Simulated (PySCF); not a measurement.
B3LYP has the VWN-RPA correlation part, as in Gaussian. Excitations are Tamm–Dancoff values on a coarser integration grid. The basis has no diffuse functions, so Rydberg states are missing or too high.

Cartesian coordinates (Å):
```xyz
6

O      1.2877    -0.2363     0.0119
Si    -0.3480    -0.1769     0.0392
Cl    -1.0213     1.7066     0.5635
H      1.7698     0.3452    -0.5821
H     -0.9366    -0.4644    -1.2828
H     -0.7736    -1.1329     1.0702
```
Charge 0, multiplicity 1.

Task: What is the computed S1 excitation (TDA), total energy, HOMO, LUMO, HOMO–LUMO gap, T1 excitation (TDA), S1 oscillator strength and S1–T1 gap (TDA) (B3LYP-D3(BJ)/def2-TZVP (PySCF))?

Result: 
```json
{
 "S1 excitation (TDA)": "7.42 eV",
 "total_energy": "-826.9204 Ha",
 "HOMO": "-8.65 eV",
 "LUMO": "-0.12 eV",
 "HOMO–LUMO gap": "8.52 eV",
 "T1 excitation (TDA)": "7.14 eV",
 "S1 oscillator strength": "0.001",
 "S1–T1 gap (TDA)": "0.28 eV"
}
```
